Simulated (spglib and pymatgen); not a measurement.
```cif
data_B16Ni4Tm4
_chemical_formula_sum 'Tm4 Ni4 B16'
_space_group_name_H-M_alt 'Pbam'
_space_group_IT_number 55
_space_group_name_Hall '-P 2 2ab'
_cell_length_a 5.87906
_cell_length_b 11.39325
_cell_length_c 3.39112
_cell_angle_alpha 90.000
_cell_angle_beta 90.000
_cell_angle_gamma 90.000
loop_
_atom_site_label
_atom_site_type_symbol
_atom_site_symmetry_multiplicity
_atom_site_Wyckoff_symbol
_atom_site_fract_x
_atom_site_fract_y
_atom_site_fract_z
_atom_site_occupancy
Tm1 Tm 4 g 0.12718 0.15034 0.00000 1
Ni1 Ni 4 g 0.13388 0.41165 0.00000 1
B1 B 4 h 0.28503 0.31500 0.50000 1
B2 B 4 h 0.36261 0.46712 0.50000 1
B3 B 4 h 0.38655 0.04781 0.50000 1
B4 B 4 h 0.47860 0.19199 0.50000 1
```

Q: Compute the powder pattern for Cu Kα radiation (λ = 1.54184 Å).

A: Simulated powder pattern, Cu Kα, λ = 1.54184 Å (kinematic, ideal powder, no thermal factors, no anomalous dispersion; the 30 strongest lines at most, above 1 %, up to 2θ = 90°):

| 2θ (°) | I/Imax (%) | hkl |
|---|---|---|
| 16.97 | 10 | (110) |
| 21.72 | 34 | (120) |
| 26.28 | 100 | (001) |
| 27.97 | 45 | (130) |
| 31.41 | 45 | (040) |
| 31.43 | 85 | (210) |
| 34.35 | 30 | (121) |
| 35.01 | 26 | (140) |
| 38.74 | 21 | (230) |
| 38.75 | 49 | (131) |
| 41.40 | 52 | (041) |
| 41.42 | 100 | (211) |
| 44.30 | 35 | (141) |
| 47.42 | 31 | (231) |
| 50.69 | 22 | (250) |
| 52.55 | 12 | (330) |
| 54.09 | 24 | (002) |
| 57.98 | 22 | (251) |
| 58.87 | 12 | (170) |
| 59.69 | 12 | (331) |
| 61.98 | 10 | (132) |
| 63.27 | 12 | (400) |
| 63.89 | 12 | (042) |
| 63.91 | 23 | (212) |
| 65.57 | 15 | (171) |
| 69.73 | 17 | (401) |
| 73.97 | 15 | (181) |
| 77.29 | 13 | (252) |
| 78.47 | 15 | (441) |
| 82.04 | 10 | (371) |

Structure: Materials Project mp-1190739, relaxed with DFT. By spglib and pymatgen, symprec 0.01 Å.
